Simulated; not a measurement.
Consider TcO2 (1T sheet).

The cell holds 3 atoms: 1 Tc and 2 O. Cell: a = 2.758 Å, b = 2.758 Å, c = 28.793 Å, α = 90.0°, β = 90.0°, γ = 120.0°. Vacuum lies along c.

```xyz
3
Lattice="1.9505 -1.9505 0.0000 -1.9505 0.0000 -1.9505 16.6236 16.6236 -16.6236" Properties=species:S:1:pos:R:3
Tc    5.3395    5.3395   -5.3395
O     5.4039    5.4039   -7.3543
O     5.2751    3.3246   -5.2751
```

The structure was relaxed with PBEsol. The structure was generated from a model, not taken from a measurement. The runs that relaxed it are not among those shown. The program's search for lower electronic states was switched off, so nothing shows that the state found is the lowest. PAW set soft_2, made with PBE.

A constrained-RPA run (non-magnetic PBEsol; Tc t2g + anion p, bands v8 to c1, 6×6×1 mesh, medium accuracy) builds 9 functions on bands 9.9 eV wide, with 15.0 electrons in the window. The bare on-site interaction is 15.7 eV and the bare J 0.66 eV.

**Question.** Estimate U, U′ and J.

On the Tc t2g shell, U = 5.96 eV (38 % of the bare value), U′ = 4.97 eV, J = 0.49 eV.

The parent state is non-magnetic and the interaction static (zero frequency); U depends on the window and the orbitals, so it belongs to this model alone. A window that holds the anion p bands defines a model with explicit ligands; its U belongs to that model and is not the U of DFT+U.

Run time: 3.1 min on 4 threads of Arm Neoverse V2, shared host (SCF and constrained RPA, PBEsol, TcO2, 3 atoms, k-mesh 12×12×1, cutoff 500 eV, screening k-mesh 6×6×1).

[Paths, hosts, dates, memory and timing lines, banners, echoed tables and standing remarks are left out of the program output.]

[Logs are printed without paths, hosts, clocks, repeated set-up lines and the standing remarks that a program may print on its own settings, such as how far it seeks lower states.]

[Runs of the session that timed out or met a known fault of the program may be left out.]

[Hosts, paths, dates, database ids (printed as entryN), source tags and the programs' standing remarks are cut or masked in the printed files.]
